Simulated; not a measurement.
Bond length: PBE against PBE0 for 10 species with N–H bonds (Å; each level at its own relaxed geometries; where no basis is named, def2-TZVP; DFT functionals carry a dispersion term only where D3 is named).

```
species                                                    quantity    PBE   PBE0  PBE − PBE0
----------------------------------------------------  -------------  -----  -----  ----------
borazine, singlet                                     mean N–H bond  1.015  1.006      +0.009
H7NSi3 (SMILES N1[SiH2][SiH2][SiH2]1), singlet        mean N–H bond  1.018  1.009      +0.009
Al(Me)3(NH3), singlet                                 mean N–H bond  1.024  1.015      +0.009
Ga(Me)2(NH2) (SMILES [CH3][Ga]([CH3])[NH2]), singlet  mean N–H bond  1.015  1.006      +0.009
disilazane (SMILES [SiH3]N[SiH3]), singlet            mean N–H bond  1.019  1.011      +0.008
Ga(Me)3(NH3), singlet                                 mean N–H bond  1.022  1.014      +0.009
[H6NSi2]+, singlet                                    mean N–H bond  1.027  1.018      +0.009
[Al(Me)2(NH3)]+, singlet                              mean N–H bond  1.029  1.021      +0.009
H9NSi3 (SMILES N[SiH2][SiH2][SiH3]), singlet          mean N–H bond  1.017  1.008      +0.010
[Ga(Me)2(NH3)]+, singlet                              mean N–H bond  1.027  1.019      +0.008
```

Over these rows PBE lies above PBE0 in 10 and below it in 0. Mean signed difference +0.009 Å (median +0.009), mean absolute 0.009 Å. Range: +0.008 (disilazane (SMILES [SiH3]N[SiH3]), singlet) to +0.010 (H9NSi3 (SMILES N[SiH2][SiH2][SiH3]), singlet); nearest: disilazane (SMILES [SiH3]N[SiH3]), singlet; [Ga(Me)2(NH3)]+, singlet.

PBE0 is itself an approximate functional, so these are differences between two approximations. How the rows were picked: each rests on the lowest structure that PBE0 found for a species, here main-group singlets alone whose bonds of this kind lie within 0.06 Å of each other, and only if it has the bonds drawn (isomer and cluster sets apart). 10 such values of this class stand on points that pass the checks (modes over 15 cm⁻¹, clear bonding, no singlet with degenerate open orbitals and, where defined, T1 under 0.022 for singlets or 0.03 for open shells and <S²> within 0.1 of the pure value); species with a large T1 in CCSD(T) are not taken. For 10 of them PBE reaches like points (same bonds, angles within 12°, torsions within 30°, angle sums at three-coordinate atoms within 8°) that pass too. All of them are shown. Differences are taken before rounding.
